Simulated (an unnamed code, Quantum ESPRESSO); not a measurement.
# Ta2NOF MXene, 1 layer: response to a perpendicular field, part 3 of 6

Aim: how Ta2NOF MXene, 1 layer screens a field along its normal, and what the field does to its bands.

Quantum ESPRESSO 7.5; plane-wave DFT, PBEsol, GBRV ultrasoft pseudopotentials; geometry and cross-check by the unnamed code with PAW datasets.

So far. Step 3 (Self-consistent run: no field): The run needed 16 iterations to bring the estimated error under 1e-09 Ry; the largest force on any atom, held or free, is 0.34 eV/Å. Step 4 (Electrostatic potential): The vacuum is flat to 0.1 meV/Å, so its level is well defined. Inside the slab the curve depends on the local part of the pseudopotentials; only the vacuum level has a meaning of its own.

## Step 5: Band structure: no field

The density is frozen and the levels are solved along a path.

File f0.bands.in:

```
&control
  prefix = 'f0.bands'
  outdir = './out'
  pseudo_dir = './pseudo'
  calculation = 'bands'
  tefield = .true.
  dipfield = .true.
/
&system
  ibrav = 0
  nat = 5
  ntyp = 4
  ecutwfc = 40
  ecutrho = 200
  occupations = 'smearing'
  smearing = 'fd'
  degauss = 0.004
  edir = 3
  emaxpos = 0.97
  eopreg = 0.04
  eamp = 0.0
  nbnd = 28
/
&electrons
  conv_thr = 1e-07
  mixing_beta = 0.4
  electron_maxstep = 120
  mixing_mode = 'local-TF'
/
ATOMIC_SPECIES
  F   18.9984  f_pbesol_v1.4.uspp.F.UPF
  Ta  180.9479  ta_pbesol_v1.uspp.F.UPF
  N   14.0070  n_pbesol_v1.2.uspp.F.UPF
  O   15.9990  o_pbesol_v1.2.uspp.F.UPF
CELL_PARAMETERS angstrom
  3.16523280261189 -0.00000000000000 0.00000000000000
  -1.58261640130595 2.74117201595371 -0.00000000000000
  0.00000000000000 0.00000000000000 21.75096423340000
ATOMIC_POSITIONS crystal
  F   0.333333333333 0.666666666667 0.384575123116
  Ta  0.666666666667 0.333333333333 0.450021608640
  N   0.000000000000 0.000000000000 0.497929776220
  Ta  0.333333333333 0.666666666667 0.553729455548
  O   0.666666666667 0.333333333333 0.601970452176
K_POINTS crystal_b
4
  0.0000000000 0.0000000000 0.0000000000 14
  0.5000000000 0.0000000000 0.0000000000 14
  0.3333333333 0.3333333333 0.0000000000 14
  0.0000000000 0.0000000000 0.0000000000 1
```

Run with:

```bash
cp -r out/f0.save out/f0.bands.save
cp out/f0.xml out/f0.bands.xml
OMP_NUM_THREADS=1 mpirun -n 4 pw.x -nk 4 -in f0.bands.in > f0.bands.out
```

Output:

```text
[banner, memory and clock lines left out]
Program PWSCF v.7.5 starts

          URL

     Presently no symmetry can be used with electric field

     Atomic positions and unit cell read from directory:
     ./out/f0.bands.save/

     G-vector sticks info

     bravais-lattice index     =            0
     lattice parameter (alat)  =       5.9814  a.u.
     unit-cell volume          =    1273.5531 (a.u.)^3
     number of atoms/cell      =            5
     number of atomic types    =            4
     number of electrons       =        44.00
     number of Kohn-Sham states=           28
     kinetic-energy cutoff     =      40.0000  Ry
     charge density cutoff     =     200.0000  Ry
     Exchange-correlation= SLA  PW   PSX  PSC
                           (   1   4  10   8   0   0   0)

     celldm(1)=   5.981423  celldm(2)=   0.000000  celldm(3)=   0.000000
     celldm(4)=   0.000000  celldm(5)=   0.000000  celldm(6)=   0.000000

     crystal axes: (cart. coord. in units of alat)
               a(1) = (   1.000000  -0.000000   0.000000 )
               a(2) = (  -0.500000   0.866025  -0.000000 )
               a(3) = (   0.000000   0.000000   6.871837 )

     reciprocal axes: (cart. coord. in units 2 pi/alat)
               b(1) = (  1.000000  0.577350 -0.000000 )
               b(2) = (  0.000000  1.154701 -0.000000 )
               b(3) = (  0.000000  0.000000  0.145521 )

     PseudoPot. # 1 for F  read from file:
     ./pseudo/f_pbesol_v1.4.uspp.F.UPF
     Pseudo is Ultrasoft, Zval =  7.0
     Generated by new atomic code, or converted to UPF format
     Using radial grid of  799 points,  4 beta functions with:
                l(1) =   0
                l(2) =   0
                l(3) =   1
                l(4) =   1
     Q(r) pseudized with  8 coefficients,  rinner =    0.950   0.950   0.950

     PseudoPot. # 2 for Ta read from file:
     ./pseudo/ta_pbesol_v1.uspp.F.UPF
     Pseudo is Ultrasoft + core correction, Zval = 13.0
     Generated by new atomic code, or converted to UPF format
     Using radial grid of  921 points,  7 beta functions with:
                l(1) =   0
                l(2) =   0
                l(3) =   1
                l(4) =   1
                l(5) =   2
                l(6) =   2
                l(7) =   3
     Q(r) pseudized with  6 coefficients,  rinner =    1.300   1.300   1.300
                                                       1.300   1.300   1.300
                                                       1.300

     PseudoPot. # 3 for N  read from file:
     ./pseudo/n_pbesol_v1.2.uspp.F.UPF
     Pseudo is Ultrasoft + core correction, Zval =  5.0
     Generated by new atomic code, or converted to UPF format
     Using radial grid of  729 points,  4 beta functions with:
                l(1) =   0
                l(2) =   0
                l(3) =   1
                l(4) =   1
     Q(r) pseudized with  8 coefficients,  rinner =    0.900   0.900   0.900

     PseudoPot. # 4 for O  read from file:
     ./pseudo/o_pbesol_v1.2.uspp.F.UPF
     Pseudo is Ultrasoft + core correction, Zval =  6.0
     Generated by new atomic code, or converted to UPF format
     Using radial grid of  737 points,  5 beta functions with:
                l(1) =   0
                l(2) =   0
                l(3) =   1
                l(4) =   1
                l(5) =   2
     Q(r) pseudized with  8 coefficients,  rinner =    0.900   0.900   0.900
                                                       0.900   0.900

     atomic species   valence    mass     pseudopotential
     F                 7.00    18.99840     F ( 1.00)
     Ta               13.00   180.94790     Ta( 1.00)
     N                 5.00    14.00700     N ( 1.00)
     O                 6.00    15.99900     O ( 1.00)

     No symmetry found

   Cartesian axes

     site n.     atom                  positions (alat units)
         1        F      tau(   1) = (  -0.0000000   0.5773503   2.6427376  )
         2        Ta     tau(   2) = (   0.5000000   0.2886751   3.0924752  )
         3        N      tau(   3) = (   0.0000000   0.0000000   3.4216923  )
         4        Ta     tau(   4) = (  -0.0000000   0.5773503   3.8051386  )
         5        O      tau(   5) = (   0.5000000   0.2886751   4.1366429  )

     number of k points=    43  Fermi-Dirac smearing, width (Ry)=  0.0040
                       cart. coord. in units 2pi/alat
        k(    1) = (   0.0000000   0.0000000   0.0000000), wk =   0.0465116
        k(    2) = (   0.0357143   0.0206197   0.0000000), wk =   0.0465116
        k(    3) = (   0.0714286   0.0412393   0.0000000), wk =   0.0465116
        k(    4) = (   0.1071429   0.0618590   0.0000000), wk =   0.0465116
        k(    5) = (   0.1428571   0.0824786   0.0000000), wk =   0.0465116
        k(    6) = (   0.1785714   0.1030983   0.0000000), wk =   0.0465116
        k(    7) = (   0.2142857   0.1237179   0.0000000), wk =   0.0465116
        k(    8) = (   0.2500000   0.1443376   0.0000000), wk =   0.0465116
        k(    9) = (   0.2857143   0.1649572   0.0000000), wk =   0.0465116
        k(   10) = (   0.3214286   0.1855769   0.0000000), wk =   0.0465116
        k(   11) = (   0.3571429   0.2061965   0.0000000), wk =   0.0465116
        k(   12) = (   0.3928571   0.2268162   0.0000000), wk =   0.0465116
        k(   13) = (   0.4285714   0.2474358   0.0000000), wk =   0.0465116
        k(   14) = (   0.4642857   0.2680555   0.0000000), wk =   0.0465116
        k(   15) = (   0.5000000   0.2886751   0.0000000), wk =   0.0465116
        k(   16) = (   0.4880952   0.3092948   0.0000000), wk =   0.0465116
        k(   17) = (   0.4761905   0.3299144   0.0000000), wk =   0.0465116
        k(   18) = (   0.4642857   0.3505341   0.0000000), wk =   0.0465116
        k(   19) = (   0.4523810   0.3711537   0.0000000), wk =   0.0465116
        k(   20) = (   0.4404762   0.3917734   0.0000000), wk =   0.0465116
        k(   21) = (   0.4285714   0.4123930   0.0000000), wk =   0.0465116
        k(   22) = (   0.4166667   0.4330127   0.0000000), wk =   0.0465116
        k(   23) = (   0.4047619   0.4536324   0.0000000), wk =   0.0465116
        k(   24) = (   0.3928571   0.4742520   0.0000000), wk =   0.0465116
        k(   25) = (   0.3809524   0.4948717   0.0000000), wk =   0.0465116
        k(   26) = (   0.3690476   0.5154913   0.0000000), wk =   0.0465116
        k(   27) = (   0.3571429   0.5361110   0.0000000), wk =   0.0465116
        k(   28) = (   0.3452381   0.5567306   0.0000000), wk =   0.0465116
        k(   29) = (   0.3333333   0.5773503   0.0000000), wk =   0.0465116
        k(   30) = (   0.3095238   0.5361110   0.0000000), wk =   0.0465116
[...]
-23.9107 -17.6434 -15.2208  -7.7300  -6.3417  -6.0167  -5.6790  -5.2813
    -5.0808  -4.2965  -3.5973  -3.2012  -0.7590   2.6583   2.8225   3.2399
     4.2076   4.3995   5.1582   5.5631

          k = 0.4405 0.3918 0.0000 (  5456 PWs)   bands (ev):

   -67.7269 -67.4772 -34.7451 -34.5526 -34.3158 -34.1459 -33.9864 -33.9400
   -23.9084 -17.6296 -15.2254  -7.6510  -6.3653  -6.0072  -5.6384  -5.3586
    -5.0779  -4.3798  -3.5809  -3.1768  -0.6785   2.4712   2.6946   3.2977
     4.1902   4.4417   5.1921   5.6880

          k = 0.4286 0.4124 0.0000 (  5464 PWs)   bands (ev):

   -67.7265 -67.4768 -34.7327 -34.5455 -34.3398 -34.1457 -33.9987 -33.9405
   -23.9058 -17.6145 -15.2300  -7.5579  -6.3873  -5.9929  -5.6239  -5.4277
    -5.0741  -4.4655  -3.5591  -3.1603  -0.5783   2.2840   2.5504   3.3607
     4.1351   4.5096   5.2124   5.8385

          k = 0.4167 0.4330 0.0000 (  5472 PWs)   bands (ev):

   -67.7260 -67.4765 -34.7184 -34.5380 -34.3656 -34.1472 -34.0099 -33.9417
   -23.9031 -17.5989 -15.2344  -7.4524  -6.4065  -5.9751  -5.6715  -5.4525
    -5.0694  -4.5478  -3.5342  -3.1521  -0.4574   2.0993   2.3950   3.4234
     4.0807   4.5655   5.2326   5.9990

          k = 0.4048 0.4536 0.0000 (  5482 PWs)   bands (ev):

   -67.7255 -67.4761 -34.7023 -34.5306 -34.3924 -34.1514 -34.0186 -33.9439
   -23.9004 -17.5835 -15.2381  -7.3372  -6.4223  -5.9549  -5.7726  -5.4410
    -5.0642  -4.6222  -3.5081  -3.1519  -0.3153   1.9181   2.2337   3.4805
     4.0337   4.6053   5.2605   6.1565

          k = 0.3929 0.4743 0.0000 (  5484 PWs)   bands (ev):

   -67.7250 -67.4757 -34.6847 -34.5246 -34.4187 -34.1584 -34.0237 -33.9469
   -23.8978 -17.5694 -15.2409  -7.2150  -6.4346  -5.9341  -5.8945  -5.4232
    -5.0588  -4.6854  -3.4829  -3.1578  -0.1516   1.7406   2.0716   3.5280
     3.9950   4.6320   5.2996   6.2986

          k = 0.3810 0.4949 0.0000 (  5502 PWs)   bands (ev):

   -67.7246 -67.4754 -34.6660 -34.5218 -34.4426 -34.1675 -34.0252 -33.9507
   -23.8955 -17.5570 -15.2426  -7.0893  -6.4433  -6.0261  -5.9116  -5.4093
    -5.0535  -4.7358  -3.4605  -3.1673   0.0325   1.5673   1.9136   3.5638
     3.9633   4.6498   5.3500   6.4129

          k = 0.3690 0.5155 0.0000 (  5498 PWs)   bands (ev):

   -67.7242 -67.4751 -34.6461 -34.5256 -34.4600 -34.1771 -34.0239 -33.9549
   -23.8936 -17.5471 -15.2432  -6.9642  -6.4485  -6.1572  -5.8920  -5.4015
    -5.0484  -4.7731  -3.4429  -3.1775   0.2340   1.3997   1.7645   3.5888
     3.9370   4.6620   5.4084   6.4873

          k = 0.3571 0.5361 0.0000 (  5508 PWs)   bands (ev):

   -67.7239 -67.4749 -34.6261 -34.5381 -34.4686 -34.1858 -34.0210 -33.9592
   -23.8921 -17.5399 -15.2430  -6.8455  -6.4503  -6.2826  -5.8757  -5.3990
    -5.0439  -4.7976  -3.4314  -3.1856   0.4448   1.2422   1.6294   3.6051
     3.9149   4.6703   5.4668   6.5123

          k = 0.3452 0.5567 0.0000 (  5510 PWs)   bands (ev):

   -67.7237 -67.4747 -34.6074 -34.5549 -34.4713 -34.1915 -34.0180 -33.9627
   -23.8911 -17.5356 -15.2424  -6.7452  -6.4489  -6.3895  -5.8647  -5.3997
    -5.0405  -4.8110  -3.4260  -3.1901   0.6392   1.1109   1.5182   3.6150
     3.8986   4.6755   5.5133   6.5049

          k = 0.3333 0.5774 0.0000 (  5508 PWs)   bands (ev):

   -67.7237 -67.4747 -34.5972 -34.5649 -34.4719 -34.1936 -34.0167 -33.9641
   -23.8908 -17.5342 -15.2420  -6.6987  -6.4483  -6.4383  -5.8607  -5.4007
    -5.0390  -4.8149  -3.4248  -3.1913   0.7308   1.0578   1.4642   3.6186
     3.8921   4.6773   5.5323   6.4978

          k = 0.3095 0.5361 0.0000 (  5498 PWs)   bands (ev):

   -67.7240 -67.4749 -34.6210 -34.5419 -34.4680 -34.1855 -34.0227 -33.9579
   -23.8922 -17.5393 -15.2451  -6.8170  -6.4278  -6.3339  -5.8758  -5.3920
    -5.0480  -4.8035  -3.4240  -3.1895   0.5569   0.9922   1.7584   3.6038
     3.9245   4.6699   5.4389   6.5283

          k = 0.2857 0.4949 0.0000 (  5500 PWs)   bands (ev):

   -67.7250 -67.4757 -34.6441 -34.5262 -34.4467 -34.1654 -34.0358 -33.9436
   -23.8964 -17.5533 -15.2587  -6.9581  -6.4097  -6.1972  -5.9040  -5.3635
    -5.0813  -4.7798  -3.4155  -3.1859   0.3444   0.8103   2.2862   3.5721
     4.0091   4.6502   5.1744   6.5111

          k = 0.2619 0.4536 0.0000 (  5486 PWs)   bands (ev):

   -67.7268 -67.4771 -34.6525 -34.5218 -34.4108 -34.1417 -34.0454 -33.9276
   -23.9035 -17.5740 -15.2876  -7.0425  -6.4067  -6.1170  -5.9003  -5.3300
    -5.1303  -4.7560  -3.4101  -3.1696   0.1802   0.6276   2.7830   3.5469
     4.0881   4.6188   4.8147   6.4092

          k = 0.2381 0.4124 0.0000 (  5472 PWs)   bands (ev):

   -67.7294 -67.4791 -34.6454 -34.5153 -34.3730 -34.1252 -34.0402 -33.9128
   -23.9134 -17.6009 -15.3332  -7.0625  -6.4267  -6.1054  -5.8426  -5.3308
    -5.1497  -4.7365  -3.4249  -3.1268   0.0655   0.4667   3.1519   3.5324
     4.0827   4.3365   4.6745   6.2154

          k = 0.2143 0.3712 0.0000 (  5456 PWs)   bands (ev):

   -67.7327 -67.4816 -34.6244 -34.5024 -34.3374 -34.1175 -34.0174 -33.9005
   -23.9261 -17.6355 -15.3919  -7.0292  -6.4562  -6.1457  -5.7609  -5.3666
    -5.1236  -4.7144  -3.4577  -3.0603  -0.0132   0.3434   3.3002   3.5062
     3.8966   4.0459   4.6553   5.8284

          k = 0.1905 0.3299 0.0000 (  5456 PWs)   bands (ev):

   -67.7367 -67.4846 -34.5964 -34.4824 -34.3025 -34.1076 -33.9869 -33.8913
   -23.9413 -17.6811 -15.4560  -6.9758  -6.4841  -6.1993  -5.6962  -5.3815
    -5.0953  -4.6735  -3.4956  -2.9789  -0.0737   0.2754   3.0057   3.5507
     3.7322   3.8826   4.5832   5.3730

          k = 0.1667 0.2887 0.0000 (  5432 PWs)   bands (ev):

   -67.7410 -67.4880 -34.5742 -34.4495 -34.2643 -34.0897 -33.9560 -33.8852
   -23.9587 -17.7411 -15.5161  -6.9636  -6.5157  -6.1875  -5.6866  -5.3455
    -5.0873  -4.5964  -3.5244  -2.8919  -0.1225   0.2691   2.5314   3.5843
     3.6059   3.7506   4.4603   4.9432

          k = 0.1429 0.2474 0.0000 (  5404 PWs)   bands (ev):

   -67.7456 -67.4914 -34.5695 -34.3984 -34.2213 -34.0635 -33.9279 -33.8823
   -23.9778 -17.8167 -15.5639  -7.0422  -6.5239  -6.1077  -5.6989  -5.2827
    -5.1037  -4.4738  -3.5297  -2.8145  -0.1487   0.3109   2.0809   3.4162
     3.5142   3.7170   4.3089   4.5805

          k = 0.1190 0.2062 0.0000 (  5424 PWs)   bands (ev):

   -67.7501 -67.4948 -34.5791 -34.3346 -34.1789 -34.0296 -33.9046 -33.8823
   -23.9978 -17.9051 -15.5953  -7.1825  -6.4979  -6.0703  -5.6431  -5.2240
    -5.1384  -4.3053  -3.5003  -2.7665  -0.1405   0.3728   1.7208   3.2137
     3.3569   3.7068   4.1348   4.3202

          k = 0.0952 0.1650 0.0000 (  5412 PWs)   bands (ev):

   -67.7542 -67.4980 -34.5950 -34.2662 -34.1433 -33.9893 -33.8883 -33.8821
   -24.0174 -17.9990 -15.6111  -7.3336  -6.4564  -6.1160  -5.5095  -5.2037
    -5.1589  -4.0927  -3.4352  -2.7640  -0.0954   0.4147   1.4873   3.0115
     3.2033   3.6540   3.9233   4.1776

          k = 0.0714 0.1237 0.0000 (  5406 PWs)   bands (ev):

   -67.7577 -67.5007 -34.6117 -34.2006 -34.1176 -33.9497 -33.8877 -33.8715
   -24.0351 -18.0881 -15.6153  -7.4670  -6.4110  -6.1892  -5.3639  -5.2606
    -5.1300  -3.8410  -3.3488  -2.8106  -0.0182   0.3986   1.3767   2.8420
     3.0922   3.5567   3.6922   4.1197

          k = 0.0476 0.0825 0.0000 (  5370 PWs)   bands (ev):

   -67.7604 -67.5028 -34.6256 -34.1441 -34.1010 -33.9266 -33.8807 -33.8629
   -24.0493 -18.1614 -15.6135  -7.5688  -6.3667  -6.2560  -5.3328  -5.2334
    -5.1128  -3.5743  -3.2665  -2.8954   0.0807   0.3289   1.3255   2.7665
     2.9734   3.4665   3.5024   4.1022

          k = 0.0238 0.0412 0.0000 (  5356 PWs)   bands (ev):

   -67.7621 -67.5041 -34.6347 -34.1040 -34.0917 -33.9264 -33.8643 -33.8582
   -24.0585 -18.2095 -15.6103  -7.6320  -6.3310  -6.3009  -5.3930  -5.1408
    -5.1071  -3.3363  -3.2106  -3.0019   0.1752   0.2511   1.2764   2.7633
     2.8858   3.3737   3.3967   4.1036

          k = 0.0000 0.0000 0.0000 (  5339 PWs)   bands (ev):

   -67.7627 -67.5045 -34.6376 -34.0887 -34.0887 -33.9291 -33.8568 -33.8568
   -24.0617 -18.2263 -15.6089  -7.6534  -6.3166  -6.3166  -5.4176  -5.1061
    -5.1061  -3.1916  -3.1916  -3.0975   0.2171   0.2171   1.2496   2.7354
     2.9107   3.3350   3.3350   4.1193

     XML data file, pseudopotentials, collected wavefunctions

[key lines of the parts left out:]
Dipole field         -0.0009 Ry au,
```

Band numbers count within the set of bands kept for display. Electronic bands along the path, in eV, zero at the Fermi level; # counts the bands kept:

| point | #6 | #7 | #8 | #9 | #10 | #11 | #12 | #13 |
| --- | --- | --- | --- | --- | --- | --- | --- | --- |
| Γ | -4.94 | -4.85 | -1.54 | -1.54 | -0.50 | 0.98 | 1.16 | 1.58 |
| halfway | -5.23 | -4.67 | -2.37 | -0.35 | -0.31 | 1.26 | 2.09 | 2.24 |
| M | -5.35 | -5.05 | -2.65 | 1.31 | 1.33 | 1.53 | 2.08 | 3.00 |
| halfway | -5.29 | -4.91 | -2.21 | 0.35 | 0.64 | 1.67 | 2.33 | 2.81 |
| K | -5.18 | -4.94 | -1.02 | -0.70 | -0.29 | 1.87 | 2.14 | 2.92 |
| halfway | -5.28 | -4.65 | -1.88 | -1.48 | 0.78 | 1.83 | 1.85 | 2.00 |
| Γ | -4.94 | -4.85 | -1.54 | -1.54 | -0.50 | 0.98 | 1.16 | 1.58 |

By band count these two levels touch or overlap: there is no gap, and they are no band edges.

## Step 6: Self-consistent run: field 0.1 V/Å

eamp is the field in Hartree atomic units (1 a.u. = 51.42 V/Å). With dipfield on, it is the field in the vacuum beside an isolated sheet. The run starts from the density of the one before.

File f1.in:

```
&control
  prefix = 'f1'
  outdir = './out'
  pseudo_dir = './pseudo'
  calculation = 'scf'
  tprnfor = .true.
  tefield = .true.
  dipfield = .true.
/
&system
  ibrav = 0
  nat = 5
  ntyp = 4
  ecutwfc = 40
  ecutrho = 200
  occupations = 'smearing'
  smearing = 'fd'
  degauss = 0.004
  edir = 3
  emaxpos = 0.97
  eopreg = 0.04
  eamp = 0.00194469
/
&electrons
  conv_thr = 1e-09
  mixing_beta = 0.4
  electron_maxstep = 120
  mixing_mode = 'plain'
  startingpot = 'file'
/
ATOMIC_SPECIES
  F   18.9984  f_pbesol_v1.4.uspp.F.UPF
  Ta  180.9479  ta_pbesol_v1.uspp.F.UPF
  N   14.0070  n_pbesol_v1.2.uspp.F.UPF
  O   15.9990  o_pbesol_v1.2.uspp.F.UPF
CELL_PARAMETERS angstrom
  3.16523280261189 -0.00000000000000 0.00000000000000
  -1.58261640130595 2.74117201595371 -0.00000000000000
  0.00000000000000 0.00000000000000 21.75096423340000
ATOMIC_POSITIONS crystal
  F   0.333333333333 0.666666666667 0.384575123116
  Ta  0.666666666667 0.333333333333 0.450021608640
  N   0.000000000000 0.000000000000 0.497929776220
  Ta  0.333333333333 0.666666666667 0.553729455548
  O   0.666666666667 0.333333333333 0.601970452176
K_POINTS automatic
  12 12 1 0 0 0
```

Run with:

```bash
cp -r out/f0.save out/f1.save
OMP_NUM_THREADS=1 mpirun -n 4 pw.x -nk 4 -in f1.in > f1.out
```

Output:

```text
[banner, memory and clock lines left out]
Program PWSCF v.7.5 starts
[...]
number of electrons       =        44.00
     number of Kohn-Sham states=           26
     kinetic-energy cutoff     =      40.0000  Ry
     charge density cutoff     =     200.0000  Ry
[...]
number of k points=    74  Fermi-Dirac smearing, width (Ry)=  0.0040
[...]
Dense  grid:    60947 G-vectors     FFT dimensions: (  27,  27, 192)
[...]
The initial density is read from file :
[...]
negative rho (up, down):  1.908E-01 0.000E+00
[...]
Starting wfcs are   38 randomized atomic wfcs
[...]
negative rho (up, down):  1.907E-01 0.000E+00
[...]
estimated scf accuracy    <       0.02666680 Ry
[...]
negative rho (up, down):  1.908E-01 0.000E+00
[...]
estimated scf accuracy    <       1.40289037 Ry
[...]
negative rho (up, down):  1.908E-01 0.000E+00
[...]
estimated scf accuracy    <       0.00013526 Ry
[...]
negative rho (up, down):  1.907E-01 0.000E+00
[...]
estimated scf accuracy    <       0.00002622 Ry
[...]
negative rho (up, down):  1.907E-01 0.000E+00
[...]
estimated scf accuracy    <       0.00000406 Ry
[...]
negative rho (up, down):  1.907E-01 0.000E+00
[...]
estimated scf accuracy    <       0.00000027 Ry
[...]
negative rho (up, down):  1.907E-01 0.000E+00
[...]
estimated scf accuracy    <       0.00000023 Ry
[...]
negative rho (up, down):  1.907E-01 0.000E+00
[...]
estimated scf accuracy    <          2.2E-09 Ry
[...]
negative rho (up, down):  1.907E-01 0.000E+00
[...]
estimated scf accuracy    <          6.1E-09 Ry
[...]
negative rho (up, down):  1.907E-01 0.000E+00
[...]
Computed dipole along edir(3) :
        Dipole               -0.0444 Ry au,         -0.1128 Debye
        Dipole field         -0.0004 Ry au,
        E field amplitude [Ha a.u.]:  1.9447E-03
        Potential amp.        0.1880 Ry
        Total length         39.4592 bohr
[...]
the Fermi energy is     1.7681 ev
!    total energy              =    -384.68572589 Ry
     estimated scf accuracy    <          7.2E-11 Ry
     smearing contrib. (-TS)   =      -0.00085946 Ry
     internal energy E=F+TS    =    -384.68486643 Ry
[...]
one-electron contribution =   -3019.48744406 Ry
     hartree contribution      =    1511.84041556 Ry
     xc contribution           =    -105.91217764 Ry
     ewald contribution        =    1228.87414760 Ry
     electric field correction =       0.00019212 Ry
     convergence has been achieved in  10 iterations
     negative rho (up, down):  1.907E-01 0.000E+00
[...]
Total force =     0.020771     Total SCF correction =     0.000039
[...]
```

Read from the output:

* free energy: -5233.9159 eV
* energy at zero smearing: -5233.9101 eV
* Fermi energy: 1.768 eV
* dipole along the normal: -0.02348 e·Å
* valence top, on the run's zero: 3.078 eV
* conduction bottom, on the run's zero: 1.262 eV

By band count these two levels touch or overlap: there is no gap, and they are no band edges.

The dipole goes from -0.0494 to -0.0235 e Å, 0.2590 e Å per V/Å.

[end of part 3 of 6]

[Logs are printed without paths, hosts, clocks, repeated set-up lines and the standing remarks that a program may print on its own settings, such as how far it seeks lower states.]

[Hosts, paths, dates, database ids (printed as entryN), source tags and the programs' standing remarks are cut or masked in the printed files.]

[Maps of the electrostatic potential energy from the unnamed code leave out the sawtooth potential of an applied field or a dipole correction, so their vacuum need not be flat; planar profiles and work functions include it.]
